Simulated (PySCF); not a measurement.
Gas-phase reaction: 3 Al + 5 C₃H₇ (n-propyl) = 3 Al(CH₃)₃ + 2 C₃H₄ (allene)

Method: PySCF energies plus ideal-gas RRHO corrections (1 bar). † marks an energy on the PBE0/def2-TZVP geometry and frequencies; other levels use their own. MP2 and CCSD(T) freeze the core. 6-31G* has spherical d functions here. Open shells (unrestricted): Al (multiplicity 2, electronic degeneracy 6), C₃H₇ (n-propyl) (multiplicity 2); the rest are closed-shell singlets. Spin-orbit splitting is ignored; it lowers the true energy and changes the entropy of Al. B3LYP is the form with VWN-RPA correlation. No R ln 2 is added for the mirror-image form of C₃H₇ (n-propyl). Methyl groups turn as free rotors in Al(CH₃)₃. MP2 isn't extrapolated to the basis-set limit; its ΔH°(298 K) is -1204.3 kJ in def2-SVP and -1334.0 kJ in def2-TZVPP. CCSD(T) isn't extrapolated to the basis-set limit. The harmonic model lacks anharmonicity and excited electronic states, which grow with temperature; levels with a mode under 35 cm⁻¹ are left out. Internal rotation in C₃H₇ (n-propyl) is treated as a harmonic vibration of one conformer, which makes the entropy rough.

ΔH° and ΔS° at 298 K: B3LYP/6-31G* -1143 kJ, -403 J/K; CCSD(T)/def2-SVP† -1134 kJ, -406 J/K; M06-2X/def2-TZVP† -1335 kJ, -406 J/K; MP2/def2-SVP† -1204 kJ, -406 J/K; MP2/def2-TZVPP† -1334 kJ, -406 J/K.

### Question
With the heat capacities included, give log10 K (1 bar) at 500, 600, 800, 1000, 2500 K from B3LYP/6-31G*, CCSD(T)/def2-SVP†, M06-2X/def2-TZVP†, MP2/def2-SVP†, MP2/def2-TZVPP†.

### Answer
| T (K) | B3LYP/6-31G* | CCSD(T)/def2-SVP† | M06-2X/def2-TZVP† | MP2/def2-SVP† | MP2/def2-TZVPP† |
|---|---|---|---|---|---|
| 500 | 98.4 | 97.4 | 118.3 | 104.7 | 118.2 |
| 600 | 78.5 | 77.7 | 95.2 | 83.8 | 95.1 |
| 800 | 53.7 | 53.1 | 66.2 | 57.7 | 66.1 |
| 1000 | 38.8 | 38.3 | 48.8 | 42.0 | 48.8 |
| 2500 | 2.7 | 2.6 | 6.8 | 4.1 | 6.8 |
